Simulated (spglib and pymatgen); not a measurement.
```cif
data_DyGe2Mn6Sn4
_chemical_formula_sum 'Dy1 Mn6 Sn4 Ge2'
_space_group_name_H-M_alt 'P6/mmm'
_space_group_IT_number 191
_space_group_name_Hall '-P 6 2'
_cell_length_a 5.37468
_cell_length_b 5.37468
_cell_length_c 8.71364
_cell_angle_alpha 90.000
_cell_angle_beta 90.000
_cell_angle_gamma 120.000
loop_
_atom_site_label
_atom_site_type_symbol
_atom_site_symmetry_multiplicity
_atom_site_Wyckoff_symbol
_atom_site_fract_x
_atom_site_fract_y
_atom_site_fract_z
_atom_site_occupancy
Dy1 Dy 1 a 0.00000 0.00000 0.00000 1
Mn1 Mn 6 i 0.50000 0.50000 0.23217 1
Sn1 Sn 2 d 0.33333 0.66667 0.50000 1
Sn2 Sn 2 e 0.00000 0.00000 0.33433 1
Ge1 Ge 2 c 0.33333 0.66667 0.00000 1
```

Q: List the strongest reflections for Fe Kα radiation (λ = 1.93735 Å).

A: Simulated powder pattern, Fe Kα, λ = 1.93735 Å (kinematic, ideal powder, no thermal factors, no anomalous dispersion; the 30 strongest lines at most, above 1 %, up to 2θ = 90°):

```tsv
2θ (°)	I/Imax (%)	hkl
24.02	6.8	(1 0 -1 0)
25.69	2.3	(0002)
27.29	6.5	(1 0 -1 1)
35.46	1.1	(1 0 -1 2)
38.96	3.6	(0003)
42.26	100	(1 1 -2 0)
44.32	1.3	(1 1 -2 1)
46.30	79	(1 0 -1 3)
49.19	42	(2 0 -2 0)
50.11	80	(1 1 -2 2)
51.04	3.9	(2 0 -2 1)
52.80	21	(0004)
56.31	43	(2 0 -2 2)
58.81	11	(1 0 -1 4)
58.82	21	(1 1 -2 3)
64.46	15	(2 0 -2 3)
66.82	1.2	(2 1 -3 0)
68.35	1.3	(2 1 -3 1)
69.84	11	(1 1 -2 4)
75.05	1.6	(2 0 -2 4)
77.27	19	(3 0 -3 0)
80.14	34	(2 1 -3 3)
83.02	20	(3 0 -3 2)
83.67	3.2	(0006)
87.96	4.2	(2 0 -2 5)
88.65	5.0	(1 0 -1 6)
```

The structure is the DFT-relaxed one (GGA, GGA+U or r2SCAN) of Materials Project entry mp-1213165. Analysis: spglib and pymatgen, 0.01 Å.
